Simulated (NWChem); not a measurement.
Molecule: C₃H₅BF₂; SMILES C=CCB(F)F

```xyz
11

B     -0.0104     1.0369    -0.0270
C     -0.6519    -0.3240    -0.4619
C      0.2236    -1.5230    -0.2787
C     -0.0829    -2.5964     0.4511
H     -0.8868    -0.1868    -1.5383
H     -1.6278    -0.4478     0.0345
H      1.1977    -1.4888    -0.7821
H     -1.0400    -2.6797     0.9768
H      0.6133    -3.4329     0.5515
F      1.2968     1.2064     0.0542
F     -0.7566     2.0949     0.2380
```
Atoms are numbered in this order, from 1.

Computed with NWChem. Pople sets run with spherical d functions. The geometry was optimised at PBE0/def2-SVP. Total energies compare along this basis series because the functional is fixed.

```json
[
 {"level": "CAM-B3LYP/STO-3G", "basis functions": "35", "energy (Ha)": "-337.1662", "highest occupied level (eV)": "-6.56", "orbital gap (eV)": "11.69", "dipole (D)": "0.38", "relative time": "1"},
 {"level": "CAM-B3LYP/3-21G", "basis functions": "64", "energy (Ha)": "-339.9828", "highest occupied level (eV)": "-8.62", "orbital gap (eV)": "10.56", "dipole (D)": "1.34", "relative time": "3"},
 {"level": "CAM-B3LYP/6-31G*", "basis functions": "94", "energy (Ha)": "-341.8250", "highest occupied level (eV)": "-8.52", "orbital gap (eV)": "10.45", "dipole (D)": "1.17", "relative time": "10"},
 {"level": "CAM-B3LYP/6-31+G*", "basis functions": "118", "energy (Ha)": "-341.8496", "highest occupied level (eV)": "-8.85", "orbital gap (eV)": "9.34", "dipole (D)": "1.47", "relative time": "30"},
 {"level": "CAM-B3LYP/6-311G**", "basis functions": "138", "energy (Ha)": "-341.9349", "highest occupied level (eV)": "-8.81", "orbital gap (eV)": "10.31", "dipole (D)": "1.33", "relative time": "30"},
 {"level": "CAM-B3LYP/6-311++G**", "basis functions": "167", "energy (Ha)": "-341.9432", "highest occupied level (eV)": "-8.92", "orbital gap (eV)": "9.24", "dipole (D)": "1.48", "relative time": "80"}
]
```

Times are rough ratios from one shared machine.
